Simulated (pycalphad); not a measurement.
Computed with pycalphad from the COST 507 light-alloy database (1999), at 1 atm. These are 1990s assessments: newer ones move some temperatures and phases. Amounts are mole fractions of atoms. Diffusion is slow at the low end, where real alloys seldom reach equilibrium.

Problem. Give the equilibrium state of Zr-0.5553V (wt.%) at 600 K.

Solution. 
```
T = 600.00 K, P = 101325 Pa, N = 1 mol of atoms
G = -26670 J/mol, H = 8396 J/mol, S = 58.44 J/(mol K)  (SER reference)
chemical potentials (J/mol): Zr -26701, V -23583
phase             fraction      x(Zr)       x(V)
HCP_A3              0.9876     0.9984     0.0016
V2ZR                0.0124     0.3333     0.6667
```

Problem. Give the equilibrium state of Zr-0.5553V (wt.%) at 2100 K.

Solution. bcc, fraction 0.899, with 0.47 V wt.%; liquid, fraction 0.101, with 1.3 V wt.%.

Database names, with the compositions (at.%) that they take in these runs: V2ZR: V 67 Zr 33. HCP_A3 is hcp.
